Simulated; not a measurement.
**meta diethynylbenzene with thiolate ends, between Au (111) faces with pyramids**

Where do the molecule's levels lie against the Fermi level, and what passes?

Program: an electronic-structure code. Level of theory: DFT PBE, plane waves, PAW; relaxation of a junction, electrodes held but for their tips, in the first sound run; inputs show where later runs differ. Results are calculated unless marked as measured.

## Step 1: Set-up

The cell holds 105 atoms: 89 Au, 2 S, 10 C and 4 H. Its edges and angles: a = 8.825 Å, b = 8.825 Å, c = 39.389 Å, α = 90.0°, β = 90.0°, γ = 60.0°. Electrodes: Au (111) 3x3 face with a four-atom pyramid; the apex atoms were set 10.904 Å apart; the free molecule is SC#Cc1cccc(C#CS)c1. Regions: lower lead, 49 atoms (49 Au); bridge, 16 atoms (2 S, 10 C and 4 H); upper lead, 40 atoms (40 Au). The structure is stacked along c, and the current runs across the ab planes.

## Step 2: Relaxation of the scattering region

The bridge and the electrodes' tips relax, while 81 atoms stay at the lead's spacing, so that the ends still repeat as a lead.

File input.yaml:

```yaml
crystal:
  lattice:
    - [8.8246926292, 0.0, 0.0]
    - [4.4123463146, 7.6424079975, 0.0]
    - [0.0, 0.0, 39.3893581231]
  atoms:
    - { symbol: Au, position: [0.5, 0.5, 0.0] }
    - { symbol: Au, position: [0.5, 0.833333333, 0.0] }
    - { symbol: Au, position: [0.5, 0.166666667, 0.0] }
    - { symbol: Au, position: [0.833333333, 0.5, 0.0] }
    - { symbol: Au, position: [0.833333333, 0.833333333, 0.0] }
    - { symbol: Au, position: [0.833333333, 0.166666667, 0.0] }
    - { symbol: Au, position: [0.166666667, 0.5, 0.0] }
    - { symbol: Au, position: [0.166666667, 0.833333333, 0.0] }
    - { symbol: Au, position: [0.166666667, 0.166666667, 0.0] }
    - { symbol: Au, position: [0.611111111, 0.611111111, 0.060975279] }
    - { symbol: Au, position: [0.611111111, 0.944444444, 0.060975279] }
    - { symbol: Au, position: [0.611111111, 0.277777778, 0.060975279] }
    - { symbol: Au, position: [0.944444444, 0.611111111, 0.060975279] }
    - { symbol: Au, position: [0.944444444, 0.944444444, 0.060975279] }
    - { symbol: Au, position: [0.944444444, 0.277777778, 0.060975279] }
    - { symbol: Au, position: [0.277777778, 0.611111111, 0.060975279] }
    - { symbol: Au, position: [0.277777778, 0.944444444, 0.060975279] }
    - { symbol: Au, position: [0.277777778, 0.277777778, 0.060975279] }
    - { symbol: Au, position: [0.722222222, 0.722222222, 0.121950559] }
    - { symbol: Au, position: [0.722222222, 0.055555556, 0.121950559] }
    - { symbol: Au, position: [0.722222222, 0.388888889, 0.121950559] }
    - { symbol: Au, position: [0.055555556, 0.722222222, 0.121950559] }
    - { symbol: Au, position: [0.055555556, 0.055555556, 0.121950559] }
    - { symbol: Au, position: [0.055555556, 0.388888889, 0.121950559] }
    - { symbol: Au, position: [0.388888889, 0.722222222, 0.121950559] }
    - { symbol: Au, position: [0.388888889, 0.055555556, 0.121950559] }
    - { symbol: Au, position: [0.388888889, 0.388888889, 0.121950559] }
    - { symbol: Au, position: [0.833333333, 0.833333333, 0.182925838] }
    - { symbol: Au, position: [0.833333333, 0.166666667, 0.182925838] }
    - { symbol: Au, position: [0.833333333, 0.5, 0.182925838] }
[... 69 atom lines left out ...]
    - { symbol: Au, position: [0.055555556, 0.722222222, 0.939024721] }
    - { symbol: Au, position: [0.055555556, 0.055555556, 0.939024721] }
    - { symbol: Au, position: [0.055555556, 0.388888889, 0.939024721] }
    - { symbol: Au, position: [0.388888889, 0.722222222, 0.939024721] }
    - { symbol: Au, position: [0.388888889, 0.055555556, 0.939024721] }
    - { symbol: Au, position: [0.388888889, 0.388888889, 0.939024721] }
kpoints:
  mp_grid: { grid: [2, 2, 1] }
scf:
  occupations: { method: fermi_dirac, width: 0.1 }
hamiltonian:
  xc: pbe
relax:
  constraints:
    - { sites: [0, 1, 2, 3, 4, 5, 6, 7, 8, 9, 10, 11, 12, 13, 14, 15, 16, 17, 18, 19, 20, 21, 22, 23, 24, 25, 26, 27, 28, 29, 30, 31, 32, 33, 34, 35, 36, 37, 38, 39, 40, 41, 42, 43, 44, 69, 70, 71, 72, 73, 74, 75, 76, 77, 78, 79, 80, 81, 82, 83, 84, 85, 86, 87, 88, 89, 90, 91, 92, 93, 94, 95, 96, 97, 98, 99, 100, 101, 102, 103, 104] }
  f_tol: 0.05
  max_steps: 35
```

Command:

```
dft run input.yaml --threads 16 --pin off --max-ram 61440MiB --backend cuda --events-out ev --progress --plain --runs-dir out
```

Numbers of over 12 decimals in the logs are rounded to 6 here.

The log of the run:

```text
Warning: the atoms were moved onto the symmetric positions of the space group found under crystal.symmetry.tolerance 1.0e-5 (fractional; no operation is sought that the atoms, as they stand in a round, miss by more than twice it, and no atom is moved by as much as it), and the run uses the moved positions. Before a round's move an operation carried an atom to 7.63e-5 Å from where it should land, the largest such dist [...]
[...]
SCF 1 converged in 10 iterations: F = -1174649.785475 eV  dr2 = 8.14e-6
[...]
relax step   2: F+E_penalty+E_count = -1174650.58016603 eV  Δ(F+E_penalty+E_count) = -7.947e-1 eV  max|allowed force component| = 7.903e-1 eV/Å  Δτ_max = 0.1949 Å  (6 SCF iters, dr2 threshold 1.00e-4 eV, accepted)
[...]
SCF 4 converged in 7 iterations: F = -1174650.848044 eV  dr2 = 5.89e-7
[...]
relax step   5: F+E_penalty+E_count = -1174650.87848441 eV  Δ(F+E_penalty+E_count) = -3.044e-2 eV  max|allowed force component| = 1.602e-1 eV/Å  Δτ_max = 0.1526 Å  (7 SCF iters, dr2 threshold 3.16e-6 eV, accepted)
[...]
SCF 7 converged in 5 iterations: F = -1174650.918938 eV  dr2 = 7.15e-6
[...]
relax step   8: F+E_penalty+E_count = -1174650.94160727 eV  Δ(F+E_penalty+E_count) = -2.267e-2 eV  max|allowed force component| = 3.056e-1 eV/Å  Δτ_max = 0.1947 Å  (5 SCF iters, dr2 threshold 1.00e-4 eV, accepted)
[...]
relax step  11: F+E_penalty+E_count = -1174650.96254893 eV  Δ(F+E_penalty+E_count) = -2.718e-3 eV  max|allowed force component| = 4.530e-2 eV/Å  Δτ_max = 0.0786 Å  (5 SCF iters, dr2 threshold 4.41e-5 eV, accepted)
[...]
SCF 13 converged in 7 iterations: F = -1174650.963008 eV  dr2 = 3.42e-8
[...]
relax step  14: F+E_penalty+E_count = -1174650.96354550 eV  Δ(F+E_penalty+E_count) = -5.375e-4 eV  max|allowed force component| = 4.671e-2 eV/Å  Δτ_max = 0.0085 Å  (4 SCF iters, dr2 threshold 9.32e-6 eV, accepted)
[...]
SCF converged after 4 iterations
[...]
- { symbol: Au, position: [0.381590, 0.388643, 0.299196] }
    - { symbol: Au, position: [0.729498, 0.389098, 0.299290] }
    - { symbol: Au, position: [0.392301, 0.716223, 0.301427] }
    - { symbol: Au, position: [0.511726, 0.479996, 0.352995] }
    - { symbol: S, position: [0.574173, 0.306634, 0.400880] }
    - { symbol: C, position: [0.696996, 0.359917, 0.423971] }
    - { symbol: C, position: [0.788211, 0.392346, 0.442973] }
    - { symbol: C, position: [0.852310, 0.445530, 0.470705] }
    - { symbol: C, position: [0.012381, 0.445487, 0.471003] }
    - { symbol: C, position: [0.062626, 0.500000, 0.5] }
    - { symbol: C, position: [0.957868, 0.554513, 0.528997] }
    - { symbol: C, position: [0.797840, 0.554470, 0.529295] }
    - { symbol: C, position: [0.747298, 0.500000, 0.5] }
    - { symbol: C, position: [0.680557, 0.607654, 0.557027] }
    - { symbol: C, position: [0.556913, 0.640083, 0.576029] }
    - { symbol: S, position: [0.380808, 0.693366, 0.599120] }
    - { symbol: H, position: [0.095429, 0.403121, 0.448527] }
    - { symbol: H, position: [0.186144, 0.500000, 0.5] }
    - { symbol: H, position: [0.998550, 0.596879, 0.551473] }
    - { symbol: H, position: [0.623999, 0.500000, 0.5] }
    - { symbol: Au, position: [0.491722, 0.520004, 0.647005] }
    - { symbol: Au, position: [0.618596, 0.610902, 0.700710] }
    - { symbol: Au, position: [0.270233, 0.611357, 0.700804] }
    - { symbol: Au, position: [0.608524, 0.283777, 0.698573] }
    - { symbol: Au, position: [0.388889, 0.388889, 0.756099] }
    - { symbol: Au, position: [0.388889, 0.722222222, 0.756099] }
    - { symbol: Au, position: [0.388889, 0.055556, 0.756099] }
    - { symbol: Au, position: [0.722222, 0.388889, 0.756099] }
    - { symbol: Au, position: [0.722222, 0.722222222, 0.756099] }
    - { symbol: Au, position: [0.722222, 0.055556, 0.756099] }
    - { symbol: Au, position: [0.055556, 0.388889, 0.756099] }
    - { symbol: Au, position: [0.055556, 0.722222222, 0.756099] }
    - { symbol: Au, position: [0.055556, 0.055556, 0.756099] }
    - { symbol: Au, position: [0.500000, 0.500000, 0.817074] }
    - { symbol: Au, position: [0.500000, 0.833333, 0.817074] }
    - { symbol: Au, position: [0.500000, 0.166667, 0.817074] }
    - { symbol: Au, position: [0.833333, 0.500000, 0.817074] }
    - { symbol: Au, position: [0.8333333335, 0.833333, 0.817074] }
    - { symbol: Au, position: [0.833333, 0.166667, 0.817074] }
    - { symbol: Au, position: [0.166667, 0.500000, 0.817074] }
    - { symbol: Au, position: [0.166666667, 0.833333, 0.817074] }
    - { symbol: Au, position: [0.166667, 0.166667, 0.817074] }
    - { symbol: Au, position: [0.611111111, 0.611111111, 0.878049] }
    - { symbol: Au, position: [0.6111111115, 0.944444, 0.878049] }
    - { symbol: Au, position: [0.611111, 0.277777778, 0.878049] }
    - { symbol: Au, position: [0.944444, 0.611111111, 0.878049] }
    - { symbol: Au, position: [0.944444, 0.944444, 0.878049] }
    - { symbol: Au, position: [0.944444, 0.277777778, 0.878049] }
    - { symbol: Au, position: [0.277778, 0.611111111, 0.878049] }
    - { symbol: Au, position: [0.277778, 0.944444, 0.878049] }
    - { symbol: Au, position: [0.277778, 0.277777778, 0.878049] }
    - { symbol: Au, position: [0.722222, 0.722222222, 0.939024721] }
    - { symbol: Au, position: [0.722222, 0.055556, 0.939024721] }
    - { symbol: Au, position: [0.722222, 0.388889, 0.939024721] }
    - { symbol: Au, position: [0.055556, 0.722222222, 0.939024721] }
    - { symbol: Au, position: [0.055556, 0.055556, 0.939024721] }
    - { symbol: Au, position: [0.055556, 0.388889, 0.939024721] }
    - { symbol: Au, position: [0.388889, 0.722222222, 0.939024721] }
    - { symbol: Au, position: [0.388889, 0.055556, 0.939024721] }
    - { symbol: Au, position: [0.388889, 0.388889, 0.939024721] }
```

Run time: 30 s. Hardware: 1 × NVIDIA GB200 with 16 threads of Arm Neoverse V2, shared host; peak memory 2 GiB; 78 s of CPU time.

This run has no spin polarisation although its electron count is odd.

The steps of the relaxation:

```
step  energy less that of the first step (eV)  largest force component (eV/Å)
   1                                   0.0000                          2.6011
   2                                  -0.7947                          0.7903
   3                                  -1.0071                          0.2094
   4                                  -1.0626                          0.2121
   5                                  -1.0930                          0.1602
   6                                  -1.1143                          0.3270
   7                                  -1.1335                          0.3523
   8                                  -1.1561                          0.3056
   9                                  -1.1672                          0.2571
  10                                  -1.1744                          0.2495
  11                                  -1.1771                          0.0453
  12                                  -1.1771                          0.0453
  13                                  -1.1775                          0.0966
  14                                  -1.1781                          0.0467
  15                                  -1.1781                          0.0461
```

The atoms that moved most (Å):

```
atom      dx      dy      dz  length
 S50  -0.803   0.562   0.610   1.155
 S61  -0.803  -0.563  -0.610   1.155
 C51  -0.327   0.368   0.185   0.526
 C60  -0.327  -0.368  -0.184   0.526
Au49   0.015  -0.153  -0.338   0.372
Au66   0.015   0.153   0.338   0.372
Au46  -0.065  -0.002  -0.224   0.233
Au68  -0.065   0.002   0.224   0.233
```

This step gave:

| Property | Result |
| --- | --- |
| energy at zero smearing | -1174650.2292 eV |

The largest force component on a free atom ends at 0.046 eV/Å, under the limit of 0.05. The apex atoms end 11.58 Å apart, and their nearest bridge atoms lie at 2.31 Å (Au–S) and 2.31 Å (Au–S).

[end of part 1 of 3]

[Logs are printed without paths, hosts, clocks, repeated set-up lines and the standing remarks that a program may print on its own settings, such as how far it seeks lower states.]

[Hosts, paths, dates, database ids (printed as entryN), source tags and the programs' standing remarks are cut or masked in the printed files.]
